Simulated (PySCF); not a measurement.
Gas-phase reaction: AlHCl2 + AlH2Cl = 2 Al + 3 HCl

Method: PySCF energies (xtb for GFN2) plus ideal-gas RRHO corrections (1 bar). † marks an energy on the PBE0/def2-TZVP geometry and frequencies; other levels use their own. Open shells (unrestricted): Al (multiplicity 2); the rest are closed-shell singlets. GFN2 has no spin-polarisation term. Spin-orbit splitting is ignored; it lowers the true energy and changes the entropy of Al. AlHCl2, AlH2Cl: computed as isolated molecules; such fragments, hydroxides, amides, oligomers or adducts are transient or little studied in the gas.

LDA/def2-TZVP† gives ΔH°(298 K) = 904 kJ.

Task: What do ωB97X-V/def2-TZVP†, GFN2-xTB, r2SCAN/def2-TZVP† give?

Result: ωB97X-V/def2-TZVP†: 900 kJ; GFN2-xTB: 1486 kJ; r2SCAN/def2-TZVP†: 898 kJ. For scale, ΔH°(298 K) is 904 kJ at this level, 884 kJ at ωB97M-V/def2-TZVP†, and runs from 788 to 1486 kJ over the 20 levels computed.
